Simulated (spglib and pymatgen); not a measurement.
A powder of LaCeRu$_{4}$ is cubic.

Simulated powder pattern, Ag Kα, λ = 0.560885 Å (kinematic, ideal powder, no thermal factors, no anomalous dispersion; the 18 strongest lines at most, above 1 %, up to 2θ = 30°):

| 2θ (°) | I/Imax (%) |
|---|---|
| 11.98 | 35 |
| 14.06 | 100 |
| 14.69 | 32 |
| 16.97 | 1.8 |
| 20.83 | 15 |
| 22.11 | 36 |
| 24.09 | 31 |
| 26.99 | 7.0 |
| 28.00 | 13 |
| 28.33 | 13 |

Question: What lattice and cell parameters give these lines?

Answer: With 1/d² = (h² + k² + l²)/a², the values of sin²θ stand in the ratios 8 : 11 : 12 : 16 : 24 : 27 : 32 : 40 : 43 : 44. Centring F, a = b = c = 7.601 Å, α = β = γ = 90.00°. Lines: 11.98° (220), 14.06° (311), 14.69° (222), 16.97° (400), 20.83° (422), 22.11° (511)+(333), 24.09° (440), 26.99° (620), 28.00° (533), 28.33° (622). The structure behind the pattern has space group F-43m (No. 216); the lines alone need not fix it.

The structure is the DFT-relaxed one (GGA, GGA+U or r2SCAN) of Materials Project entry mp-1222913. Analysis: spglib and pymatgen, 0.01 Å.
